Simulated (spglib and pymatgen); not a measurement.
The cell below is in an arbitrary setting: basis, origin, orientation and order of atoms are not standard.

```cif
data_Co2GaHo2
_chemical_formula_sum 'Co2 Ga1 Ho2'
_space_group_name_H-M_alt 'P 1'
_space_group_IT_number 1
_cell_length_a 5.31176
_cell_length_b 8.24182
_cell_length_c 5.31087
_cell_angle_alpha 140.890
_cell_angle_beta 120.006
_cell_angle_gamma 90.000
loop_
_space_group_symop_operation_xyz
  'x, y, z'
loop_
_atom_site_label
_atom_site_type_symbol
_atom_site_fract_x
_atom_site_fract_y
_atom_site_fract_z
_atom_site_occupancy
Co1 Co 0.69454 0.79309 0.63211 1
Co2 Co 0.26616 0.79309 0.63211 1
Ga1 Ga 0.48035 0.29309 0.63211 1
Ho1 Ho 0.98035 0.49890 0.63211 1
Ho2 Ho 0.98035 0.08728 0.63211 1
```

Q: Determine the space group and list the independent atoms.

A: Orthorhombic, point group mmm, Pearson symbol oI10; the primitive cell holds 5 atoms. Sites, in one of the equivalent choices of origin:

Space group Immm (No. 71); a = 4.084 Å, b = 5.312 Å, c = 8.242 Å, α = β = γ = 90.00°

| atom | site | symmetry | x | y | z |
|---|---|---|---|---|---|
| Ho | 4j | mm2 | 0.0000 | 0.5000 | 0.2058 |
| Ga | 2a | mmm | 0.0000 | 0.0000 | 0.0000 |
| Co | 4h | m2m | 0.0000 | 0.2142 | 0.5000 |

Coordinates from mp-1206810 of the Materials Project (computed, not measured). Analysis: spglib and pymatgen, 0.01 Å.
